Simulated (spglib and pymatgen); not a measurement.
```yaml
crystal:
  lattice:
    - [5.39831, 0.00000, 0.00000]
    - [0.00000, 3.94702, 0.00000]
    - [-0.20413, 0.00000, 6.66949]
  atoms:
    - { symbol: Sn, position: [0.79163, 0.00000, 0.36082] }
    - { symbol: Sn, position: [0.20837, 0.00000, 0.63918] }
    - { symbol: Sb, position: [0.29421, 0.50000, 0.13374] }
    - { symbol: Sb, position: [0.70579, 0.50000, 0.86626] }
    - { symbol: Pt, position: [0.50000, 0.50000, 0.50000] }
    - { symbol: Pt, position: [0.00000, 0.00000, 0.00000] }
```

Compute the reciprocal basis b1, b2, b3 (a_i·b_j = 2π δ_ij).

rows in 1/Å:
```
1.1639  0.0000  0.0356
0.0000  1.5919  0.0000
0.0000  0.0000  0.9421
```

Zone volume 1.746 Å⁻³.

How many irreducible k-points remain of a Γ-centred 6×8×6 mesh, with time reversal?

100 of 288.

Coordinates from mp-1218928 of the Materials Project (computed, not measured). (spglib and pymatgen; tolerance 0.01 Å.)
